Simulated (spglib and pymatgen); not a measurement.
Space group P6₃/mmc (No. 194); a = 5.500 Å, b = 5.500 Å, c = 4.371 Å, α = 90.00°, β = 90.00°, γ = 120.00°

| atom | site | symmetry | x | y | z |
|---|---|---|---|---|---|
| Tc | 6h | mm2 | 0.1575 | 0.3151 | 0.2500 |
| Pd | 2d | -6m2 | 0.6667 | 0.3333 | 0.2500 |

Task: Decompose the zone-centre vibrations into irreducible representations and say which are IR or Raman active.

Result: Point group 6/mmm, 8 atoms in the primitive cell, 24 modes. Γ = A1g + A2g + 2B1g + E1g + 3E2g + 2A2u + B1u + B2u + 3E1u + E2u. Acoustic: A2u + E1u. IR active: A2u + 2E1u. Raman active: A1g + E1g + 3E2g. Silent: A2g + 2B1g + B1u + B2u + E2u. (Labels as in phonopy's character tables, standard setting.)

The structure is the DFT-relaxed one (GGA, GGA+U or r2SCAN) of Materials Project entry mp-861610. (spglib and pymatgen; tolerance 0.01 Å.)
